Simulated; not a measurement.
PBE against PBE0 for Al(Me)3(OH2). Each level is taken at its own relaxed geometries (where no basis is named, def2-TZVP; DFT functionals carry a dispersion term only where D3 is named).

The structure compared is the lowest at PBE0 among those that both levels reach and that pass the checks made (modes over 15 cm⁻¹, clear bonding, no singlet with degenerate open orbitals and, where defined, T1 under 0.022 for singlets or 0.03 for open shells and <S²> within 0.1 of the pure value). Its geometry at PBE:

```xyz
16

Al     0.1384    -0.1328    -0.0298
C      1.0836     1.4163    -0.8527
H      1.8609     1.0645    -1.5524
H      1.6118     2.0450    -0.1149
H      0.4250     2.0770    -1.4422
C      1.1207    -1.2289     1.2929
H      1.6958    -0.6160     2.0058
H      1.8463    -1.8946     0.7954
H      0.4531    -1.8781     1.8824
C     -1.3020    -1.0098    -1.0914
H     -1.9163    -0.3037    -1.6762
H     -1.9879    -1.6164    -0.4749
H     -0.8668    -1.7091    -1.8256
O     -1.1407     1.0049     1.1844
H     -2.0564     0.8347     0.8950
H     -0.9653     1.9472     1.0040
```
Charge 0, spin multiplicity 1.

```tsv
quantity	PBE	r2SCAN	B3LYP (VWN5)	PBE0
mean C–Al bond of the singlet (Å)	1.988	1.975	1.983	…
mean C–H bond of the singlet (Å)	1.103	1.097	1.096	…
mean O–Al bond of the singlet (Å)	2.099	2.051	2.082	…
mean O–H bond of the singlet (Å)	0.975	0.967	0.966	…
highest mode of the singlet (cm⁻¹)	3744	3842	3848	…
harmonic zero-point energy of the singlet (kcal/mol)	79.83	81.73	81.70	…
```

Q: Estimate the withheld PBE0 values from the levels shown.

A: 
- mean C–Al bond of the singlet (Å), PBE0: 1.977
- mean C–H bond of the singlet (Å), PBE0: 1.096
- mean O–Al bond of the singlet (Å), PBE0: 2.061
- mean O–H bond of the singlet (Å), PBE0: 0.964
- highest mode of the singlet (cm⁻¹), PBE0: 3905
- harmonic zero-point energy of the singlet (kcal/mol), PBE0: 82.22

PBE − PBE0: mean C–Al bond of the singlet (Å) +0.011; mean C–H bond of the singlet (Å) +0.007; mean O–Al bond of the singlet (Å) +0.038; mean O–H bond of the singlet (Å) +0.012; highest mode of the singlet (cm⁻¹) -160; harmonic zero-point energy of the singlet (kcal/mol) -2.39.

Singlets are unrestricted at PBE, r2SCAN, B3LYP (VWN5), PBE0. Only some starts were tried; other isomers or loose complexes may lie lower. Multiplicity 3 is left out (loose pieces at PBE0). Multiplicity 5 is left out (unconverged or unlike at the two levels, or too high above the lowest end found). Modes are matched by rank, not by symmetry. 

PBE0 is itself an approximate functional, so these are differences between two approximations. Differences are taken before rounding.
Bonds are judged by distance (1.2 times the sum of covalent radii, 1.32 for bridging hydrogen, 1.5 where pieces are held stiffly; atoms across a flat four-ring of two O, N, S or halogen bridges, and doubly bridged s-block atoms, are not joined).
